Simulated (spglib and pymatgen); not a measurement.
Space group R3c, hexagonal axes (No. 161); a = 7.723 Å, b = 7.723 Å, c = 18.211 Å, α = 90.00°, β = 90.00°, γ = 120.00°

```tsv
atom	site	symmetry	x	y	z
K	6a	3.	0.0000	0.0000	0.2771
Ge	6a	3.	0.0000	0.0000	0.4911
Cl	18b	1	0.0999	0.3892	0.0868
```

Question: Treat the ions as point charges K +1, Ge +2, Cl -1: what are the Madelung potentials and the lattice sum per formula unit?

Answer: Ewald energy -33.80 eV per KGeCl3 (-3261 kJ/mol). Potentials: K (6a) -7.93 V, Ge (6a) -16.43 V, Cl (18b) 8.94 V (zero of potential: the cell average). This is the point-charge term alone, without repulsion, polarisation or covalency.

Structure: Materials Project mp-998613, relaxed with DFT. Worked out with spglib and pymatgen to 0.01 Å.
